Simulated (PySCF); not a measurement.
Gas-phase reaction: InCl2 + InH2Cl + Cl ⇌ 2 InHCl2

Computed with PySCF and rigid-rotor harmonic-oscillator thermochemistry at 1 bar. † marks an energy on the PBE0/def2-TZVP geometry and frequencies; other levels use their own. Open shells (unrestricted): InCl2 (multiplicity 2), Cl (multiplicity 2); the rest are closed-shell singlets. Spin-orbit splitting is ignored; it lowers the true energy and changes the entropy of Cl. In: scalar-relativistic def2 core potential, no spin-orbit coupling. InCl2, InH2Cl, InHCl2: computed as isolated molecules; such fragments, hydroxides, amides, oligomers or adducts are transient or little studied in the gas.

PBE0/def2-TZVP gives ΔH°(298 K) = -369 kJ.

Problem. What do PBE0/def2-SVP†, BLYP/def2-TZVP†, LDA/def2-TZVP† give?

Solution. PBE0/def2-SVP†: -363 kJ; BLYP/def2-TZVP†: -334 kJ; LDA/def2-TZVP†: -423 kJ. For scale, ΔH°(298 K) is -369 kJ at this level, -384 kJ at ωB97M-V/def2-TZVP†, and runs from -423 to -281 kJ over the 18 levels computed († marks an energy on the PBE0/def2-TZVP geometry).
